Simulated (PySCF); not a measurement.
Gas-phase reaction: 2 SnI2 + SnH4 = 2 SnH2 + SnI4

Energies from PySCF, thermal terms from the rigid-rotor harmonic-oscillator model, ideal gas at 1 bar. † marks an energy on the PBE0/def2-TZVP geometry and frequencies. MP2 freezes the core. All species are closed-shell singlets. I, Sn: scalar-relativistic def2 core potential, no spin-orbit coupling. SnH2: computed as isolated molecules; such fragments, hydroxides, amides, oligomers or adducts are transient or little studied in the gas. MP2 isn't extrapolated to the basis-set limit.

ωB97M-V/def2-TZVP† gives ΔH°(298 K) = 214 kJ.

Q: What do PBE/def2-TZVP†, MP2/def2-TZVPP†, r2SCAN/def2-TZVP† give?

A: PBE/def2-TZVP†: 252 kJ; MP2/def2-TZVPP†: 225 kJ; r2SCAN/def2-TZVP†: 245 kJ. For scale, ΔH°(298 K) is 214 kJ at this level, 214 kJ at ωB97X-V/def2-TZVP†, and runs from 212 to 289 kJ over the 17 levels computed.
